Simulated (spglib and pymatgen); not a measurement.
Simulated powder pattern, Cu Kα1, λ = 1.54056 Å (kinematic, ideal powder, no thermal factors, no anomalous dispersion; the 14 strongest lines at most, above 1 %, up to 2θ = 90°):

```json
[
 {"2θ (°)": "24.76", "I/Imax (%)": "100"},
 {"2θ (°)": "25.73", "I/Imax (%)": "8.6"},
 {"2θ (°)": "33.02", "I/Imax (%)": "13"},
 {"2θ (°)": "40.95", "I/Imax (%)": "48"},
 {"2θ (°)": "41.08", "I/Imax (%)": "23"},
 {"2θ (°)": "44.32", "I/Imax (%)": "5.1"},
 {"2θ (°)": "48.33", "I/Imax (%)": "15"},
 {"2θ (°)": "48.56", "I/Imax (%)": "27"},
 {"2θ (°)": "59.50", "I/Imax (%)": "6.5"},
 {"2θ (°)": "65.25", "I/Imax (%)": "11"},
 {"2θ (°)": "65.44", "I/Imax (%)": "4.8"},
 {"2θ (°)": "74.49", "I/Imax (%)": "7.1"},
 {"2θ (°)": "74.76", "I/Imax (%)": "12"},
 {"2θ (°)": "80.25", "I/Imax (%)": "4.7"}
]
```

Question: To which candidate does the pattern belong?
A) Al2ZnTe4, I-4 (No. 82), a = b = 6.0327 Å, c = 11.9053 Å, α = β = γ = 90.00°
B) Zn(GaTe2)2, I-4 (No. 82), a = b = 6.0137 Å, c = 11.9234 Å, α = β = γ = 90.00°
C) Mn2ZnTe4, Fd-3m, origin choice 1 (No. 227), a = b = c = 11.5299 Å, α = β = γ = 90.00°
D) Zn(InTe2)2, I-4 (No. 82), a = b = 6.2093 Å, c = 12.4953 Å, α = β = γ = 90.00°

Answer: D, Zn(InTe2)2, I-4 (No. 82), a = b = 6.2093 Å, c = 12.4953 Å, α = β = γ = 90.00°

Other candidates: Zn(GaTe2)2, DFT-relaxed, Materials Project mp-15777; Mn2ZnTe4, DFT-relaxed, Materials Project mp-1104014; Al2ZnTe4, DFT-relaxed, Materials Project mp-7908.

Structure: Materials Project mp-20832, relaxed with DFT. By spglib and pymatgen, symprec 0.01 Å.
